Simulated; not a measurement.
Breaking a bond: AsH, triplet.

Methods: UKS-PBE = unnamed code with unrestricted PBE/def2-TZVP; UCCSD(T) = unnamed code with CCSD(T) on UHF/def2-TZVP, cores with 3d frozen; UKS-CAM-B3LYP = unrestricted CAM-B3LYP/def2-TZVP; NEVPT2 = unnamed code with SC NEVPT2 on CASSCF(6,5)/def2-TZVP, cores with 3d frozen; NEVPT4(SD) = FIC NEVPT4(SD) on CASSCF(6,5)/def2-TZVP, cores with 3d frozen; MRCISD+Q = FIC MRCISD+Q on CASSCF(6,5)/def2-TZVP, cores with 3d frozen; UCCSDT(Q) = CCSDT(Q) on UHF/def2-TZVP, cores with 3d frozen; FCI = full CI/def2-TZVP, cores with 3d frozen.

Cost and accuracy over the 23 points of the scan, with FCI as yardstick. Costs are rough ratios of core time on shared cores, each with its mean field (Kohn-Sham runs search longer for lower solutions than correlated ones do); the miss is the largest error against full CI of the curve after the mean shift, in kcal/mol.

**Question.** Which of them comes closest to FCI within 7 times the cost of the cheapest?

**Answer.** MRCISD+Q, 0.2 kcal/mol off at most.

```
level          relative cost  largest error
-------------  -------------  -------------
UKS-PBE                    1            3.7
UCCSD(T)                   1            1.4
UKS-CAM-B3LYP              2            5.6
NEVPT2                     3            2.1
NEVPT4(SD)                 3            0.5
MRCISD+Q                   4            0.2
UCCSDT(Q)                 10            0.3
```

Costs within a factor of two of each other count as equal.

The unrestricted determinant behind UKS-PBE is spin-contaminated at 2.53 to 6.16 Å (<S²> up to 3.0, against 2.00 for a pure triplet). The unrestricted determinant behind UCCSD(T), UCCSDT(Q) is spin-contaminated at 2.08 to 6.16 Å (<S²> up to 3.0, against 2.00 for a pure triplet). The unrestricted determinant behind UKS-CAM-B3LYP is spin-contaminated at 2.31 to 6.16 Å (<S²> up to 3.0, against 2.00 for a pure triplet).
